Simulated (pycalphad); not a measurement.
**Phase fractions of Cr-94.4Zn (at.%)**

Computed with pycalphad from the COST 507 light-alloy database (1999), at 1 atm. No gas phase is included, though pure Zn would boil below 1210 K. The data set is of 1999 and partly superseded. Phase fractions are per mole of atoms. Kinetics are ignored, which matters at the lower temperatures.

```csv
T (K),liquid,bcc,CRZN17,CRZN13
1210,1.000,-,-,-
1170,0.996,0.004,-,-
1130,?,?,-,-
1090,?,?,-,-
1050,0.971,0.029,-,-
1010,0.966,0.034,-,-
970,0.961,0.039,-,-
930,0.957,0.043,-,-
890,0.954,0.046,-,-
850,0.951,0.049,-,-
810,0.949,0.051,-,-
770,0.948,0.052,-,-
730,-,-,0.972,0.028
690,-,-,0.972,0.028
650,-,-,0.972,0.028
610,-,-,0.972,0.028
570,-,-,0.972,0.028
530,-,-,0.972,0.028
490,-,-,0.972,0.028
450,-,-,0.972,0.028
410,-,-,0.972,0.028
370,-,-,0.972,0.028
```

Complete the blanks.


- 1130, liquid: 0.986
- 1130, bcc: 0.014
- 1090, liquid: 0.978
- 1090, bcc: 0.022

Database names, with the compositions (at.%) that they take in these runs: CRZN17: Zn 94 Cr 6; CRZN13: Zn 93 Cr 7.
